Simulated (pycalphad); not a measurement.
CALPHAD calculation (pycalphad, COST 507 light-alloy database (1999)), 1 atm. The database dates from 1999; later assessments differ in places, in temperatures and in the compounds included. Amounts are mole fractions of atoms.

Question: Give the equilibrium state of Al-22.13Sn (at.%) at 550 K.

Answer: 
```
T = 550.00 K, P = 101325 Pa, N = 1 mol of atoms
G = -20733 J/mol, H = 8474 J/mol, S = 53.10 J/(mol K)  (SER reference)
chemical potentials (J/mol): Al -17722, Sn -31327
phase             fraction      x(Al)      x(Sn)
FCC_A1              0.7708     0.9999   9.61e-05
LIQUID              0.2292     0.0348     0.9652
```

Question: Give the equilibrium state of Al-22.13Sn (at.%) at 375 K.

Answer: 
```
T = 375.00 K, P = 101325 Pa, N = 1 mol of atoms
G = -12744 J/mol, H = 1968 J/mol, S = 39.23 J/(mol K)  (SER reference)
chemical potentials (J/mol): Al -10838, Sn -19447
phase             fraction      x(Al)      x(Sn)
FCC_A1              0.7784     1.0000   6.35e-07
BCT_A5              0.2216     0.0013     0.9987
```

FCC_A1 is fcc; BCT_A5 is bct (Sn).
